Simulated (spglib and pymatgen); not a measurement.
**Rb2SbAuS4 in Pbcm**

Space group Pbcm (No. 57); a = 7.031 Å, b = 20.516 Å, c = 7.401 Å, α = β = γ = 90.00°

| atom | site | symmetry | x | y | z |
|---|---|---|---|---|---|
| Rb | 4d | ..m | 0.2959 | 0.4879 | 0.2500 |
| Rb | 4d | ..m | 0.0997 | 0.1709 | 0.2500 |
| Sb | 4d | ..m | 0.2079 | 0.8891 | 0.2500 |
| S | 8e | 1 | 0.6112 | 0.1375 | 0.0168 |
| S | 4d | ..m | 0.2019 | 0.0031 | 0.2500 |
| S | 4d | ..m | 0.0898 | 0.3390 | 0.2500 |
| Au | 4c | 2.. | 0.6097 | 0.2500 | 0.0000 |

Question: Generate every atomic position in the conventional cell.

Answer: 32 atoms, in fractional coordinates:

```csv
atom,x,y,z
Rb,0.2959,0.0121,0.7500
Rb,0.2959,0.4879,0.2500
Rb,0.7041,0.5121,0.7500
Rb,0.7041,0.9879,0.2500
Rb,0.0997,0.1709,0.2500
Rb,0.0997,0.3291,0.7500
Rb,0.9003,0.6709,0.2500
Rb,0.9003,0.8291,0.7500
Sb,0.2079,0.6109,0.7500
Sb,0.2079,0.8891,0.2500
Sb,0.7921,0.1109,0.7500
Sb,0.7921,0.3891,0.2500
S,0.3888,0.6375,0.0168
S,0.3888,0.6375,0.4832
S,0.3888,0.8625,0.5168
S,0.3888,0.8625,0.9832
S,0.6112,0.1375,0.0168
S,0.6112,0.1375,0.4832
S,0.6112,0.3625,0.5168
S,0.6112,0.3625,0.9832
S,0.2019,0.0031,0.2500
S,0.2019,0.4969,0.7500
S,0.7981,0.5031,0.2500
S,0.7981,0.9969,0.7500
S,0.0898,0.1610,0.7500
S,0.0898,0.3390,0.2500
S,0.9102,0.6610,0.7500
S,0.9102,0.8390,0.2500
Au,0.3903,0.7500,0.0000
Au,0.3903,0.7500,0.5000
Au,0.6097,0.2500,0.0000
Au,0.6097,0.2500,0.5000
```

Structure: Materials Project mp-556894, relaxed with DFT. Worked out with spglib and pymatgen to 0.01 Å.
